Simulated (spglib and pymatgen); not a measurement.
A powder of SrCu9Si4 is tetragonal.

Simulated powder pattern, Cu Kα, λ = 1.54184 Å (kinematic, ideal powder, no thermal factors, no anomalous dispersion; the 18 strongest lines at most, above 1 %, up to 2θ = 90°):

| 2θ (°) | I/Imax (%) |
|---|---|
| 15.24 | 8.9 |
| 15.37 | 12 |
| 25.60 | 18 |
| 30.77 | 18 |
| 34.56 | 11 |
| 34.73 | 19 |
| 34.79 | 9.1 |
| 38.02 | 20 |
| 38.18 | 100 |
| 46.31 | 49 |
| 46.49 | 59 |
| 46.58 | 34 |
| 46.90 | 13 |
| 47.25 | 11 |
| 47.29 | 11 |
| 50.02 | 9.8 |
| 55.02 | 11 |
| 81.70 | 9.8 |

Index the lines and give the lattice centring and cell parameters.

Centring I, a = b = 8.155 Å, c = 11.624 Å, α = β = γ = 90.00°. Lines: 15.24° (002), 15.37° (110), 25.60° (211), 30.77° (004), 34.56° (114), 34.73° (222), 34.79° (310), 38.02° (204), 38.18° (312), 46.31° (215), 46.49° (323), 46.58° (411), 46.90° (006), 47.25° (402), 47.29° (330), 50.02° (420), 55.02° (404), 81.70° (624). The structure behind the pattern has space group I4/mcm (No. 140); the lines alone need not fix it.

Coordinates from mp-11142 of the Materials Project (computed, not measured). Worked out with spglib and pymatgen to 0.01 Å.
